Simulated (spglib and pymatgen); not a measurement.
The cell below is in an arbitrary setting: basis, origin, orientation and order of atoms are not standard.

```cif
data_Cu2F6K2
_chemical_formula_sum 'Cu2 F6 K2'
_space_group_name_H-M_alt 'P 1'
_space_group_IT_number 1
_cell_length_a 6.99670
_cell_length_b 9.07111
_cell_length_c 6.99670
_cell_angle_alpha 39.528
_cell_angle_beta 71.390
_cell_angle_gamma 39.528
loop_
_space_group_symop_operation_xyz
  'x, y, z'
loop_
_atom_site_label
_atom_site_type_symbol
_atom_site_fract_x
_atom_site_fract_y
_atom_site_fract_z
_atom_site_occupancy
Cu1 Cu 0.45423 0.00189 0.17390 1
Cu2 Cu 0.95423 0.00189 0.67390 1
F1 F 0.18606 0.53823 0.90573 1
F2 F 0.45423 0.50189 0.17390 1
F3 F 0.22240 0.00189 0.40573 1
F4 F 0.68606 0.00189 0.94207 1
F5 F 0.72240 0.46555 0.44207 1
F6 F 0.95423 0.50189 0.67390 1
K1 K 0.95423 0.00189 0.17390 1
K2 K 0.45423 0.00189 0.67390 1
```

Q: Reduce this cell to its standard setting and name the space group.

A: Tetragonal, point group 4/mmm, Pearson symbol tP10; the primitive cell holds 10 atoms. Sites, in one of the equivalent choices of origin:

Space group P4/mbm (No. 127); a = b = 5.7733 Å, c = 3.9525 Å, α = β = γ = 90.00°

```tsv
atom	site	symmetry	x	y	z
K	2b	4/m..	0.5000	0.5000	0.5000
Cu	2d	m.mm	0.0000	0.5000	0.0000
F	4g	m.2m	0.2682	0.2318	0.0000
F	2c	m.mm	0.0000	0.5000	0.5000
```

Structure: Materials Project mp-1080828, relaxed with DFT. By spglib and pymatgen, symprec 0.01 Å.
